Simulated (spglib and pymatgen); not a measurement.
Simulated powder pattern, Co Kα, λ = 1.79026 Å (kinematic, ideal powder, no thermal factors, no anomalous dispersion; the 14 strongest lines at most, above 1 %, up to 2θ = 90°):

```json
[
 {"2θ (°)": "21.28", "I/Imax (%)": "36"},
 {"2θ (°)": "35.10", "I/Imax (%)": "100"},
 {"2θ (°)": "41.41", "I/Imax (%)": "17"},
 {"2θ (°)": "43.34", "I/Imax (%)": "3.9"},
 {"2θ (°)": "50.48", "I/Imax (%)": "30"},
 {"2θ (°)": "55.37", "I/Imax (%)": "6.1"},
 {"2θ (°)": "62.96", "I/Imax (%)": "39"},
 {"2θ (°)": "67.27", "I/Imax (%)": "7.2"},
 {"2θ (°)": "74.17", "I/Imax (%)": "18"},
 {"2θ (°)": "78.19", "I/Imax (%)": "7.1"},
 {"2θ (°)": "84.78", "I/Imax (%)": "19"},
 {"2θ (°)": "88.69", "I/Imax (%)": "2.4"}
]
```

Problem. Which structure gives this pattern?
A. Ba2CuOsO6, I4/m (No. 87), a = b = 5.7431 Å, c = 8.7759 Å, α = β = γ = 90.00°
B. Ba2InOsO6, Fm-3m (No. 225), a = b = c = 8.3402 Å, α = β = γ = 90.00°
C. Ba2NaOsO6, Fm-3m (No. 225), a = b = c = 8.3974 Å, α = β = γ = 90.00°
D. Ba2ScOsO6, Fm-3m (No. 225), a = b = c = 8.1985 Å, α = β = γ = 90.00°

Solution. C, Ba2NaOsO6, Fm-3m (No. 225), a = b = c = 8.3974 Å, α = β = γ = 90.00°

Other candidates: Ba2ScOsO6, DFT-relaxed, Materials Project mp-1205674; Ba2CuOsO6, DFT-relaxed, Materials Project mp-1078741; Ba2InOsO6, DFT-relaxed, Materials Project mp-1207040.

Structure: Materials Project mp-22442, relaxed with DFT. Worked out with spglib and pymatgen to 0.01 Å.
